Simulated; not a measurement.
A run for the program: R-CCSD(T)/aug-cc-pVDZ on C2H9NSe (a complex), monomers drawn apart or pushed together. The run froze 17 orbitals, filled d shells among them.

Input for the program:
```yaml
crystal:
  periodic: [false, false, false]
  atoms:
    - {symbol: C, position_ang: [-1.51474278, -0.57553886, -0.86855350]}
    - {symbol: Se, position_ang: [-1.01596425, -0.37286850, 1.02522407]}
    - {symbol: N, position_ang: [0.71729308, -1.03897854, 1.04689667]}
    - {symbol: H, position_ang: [-1.48724855, -1.62447013, -1.15632559]}
    - {symbol: H, position_ang: [-2.53425606, -0.20074237, -0.96247107]}
    - {symbol: H, position_ang: [-0.85297505, 0.01490731, -1.49883026]}
    - {symbol: H, position_ang: [0.74078357, -2.01101562, 0.76441283]}
    - {symbol: H, position_ang: [1.32702353, -0.49583144, 0.44819257]}
    - {symbol: C, position_ang: [-0.00655236, -0.07131096, 4.32054245]}
    - {symbol: H, position_ang: [-0.26490292, 0.96229990, 4.09225366]}
    - {symbol: H, position_ang: [0.54684201, -0.10839745, 5.25859885]}
    - {symbol: H, position_ang: [-0.91988104, -0.65794875, 4.41457715]}
    - {symbol: H, position_ang: [0.60190581, -0.47788279, 3.51415626]}
basis:
  gaussian:
    orbitals: aug-cc-pVDZ
magnetization: {spin_polarized: false}
correlation: {method: ccsd_t, electrons: outside_noble_gas}
scf: {lower_state_search: off}
```

Output:

```
WARN dft: RAYON_NUM_THREADS=1 ignored (pool sized by the plan → 1); use --threads N
Functional definition: HF
these checks for a lower state are left out or cut short: stability, starts, cluster_reference, orbital_swaps, neighbouring_geometries, increment
integrals: 0.82 GiB planned
1866 factors; integrals over basis functions are off by at most 1.0e-3 eV
mean field: 0.76 GiB planned
mean field evaluation 1: about -68983.2243 eV, gradient 3.9e1 eV
mean field evaluation 2: about -68983.2514 eV, gradient 3.9e1 eV
mean field evaluation 4: about -68987.0768 eV, gradient 4.1e0 eV
mean field evaluation 8: about -68987.1359 eV, gradient 3.3e-4 eV
mean field -68987.13593983 eV, -2535.2304846286 hartree, gradient 2.5e-6 eV, S^2 0.000000; 0 other end points of the search recorded, 0 dependent functions left out
17 core orbitals not correlated
reference -68987.13593983 eV, -2535.2304846286 hartree; 14, 14 occupied and 155, 155 virtual orbitals, 1866 factors
second order -17.41801810 eV of doubles, -0.00000000 eV of singles
coupled cluster: 1.32 GiB planned
cycle   1  -18.47869881 eV  change    -1.1e0 eV  update   9.5e-2
cycle   2  -18.97942435 eV  change   -5.0e-1 eV  update   2.8e-2
cycle   3  -19.07187219 eV  change   -9.2e-2 eV  update   1.2e-2
cycle   4  -19.07176747 eV  change    1.0e-4 eV  update   3.1e-3
cycle   5  -19.07158087 eV  change    1.9e-4 eV  update   1.4e-3
cycle   6  -19.07165999 eV  change   -7.9e-5 eV  update   4.8e-4
cycle   7  -19.07156774 eV  change    9.2e-5 eV  update   2.1e-4
cycle   8  -19.07155972 eV  change    8.0e-6 eV  update   8.2e-5
cycle   9  -19.07155938 eV  change    3.5e-7 eV  update   3.2e-5
perturbative correction -0.61704090 eV, -0.0226758349 hartree
Total energy: -69006.82454011 eV, -2535.9540273434 hartree
Checks for a lower state left out: stability, starts, cluster_reference, orbital_swaps, neighbouring_geometries, increment
```

The run converged.

Cost: about 2.5 core-minutes (a rough figure).
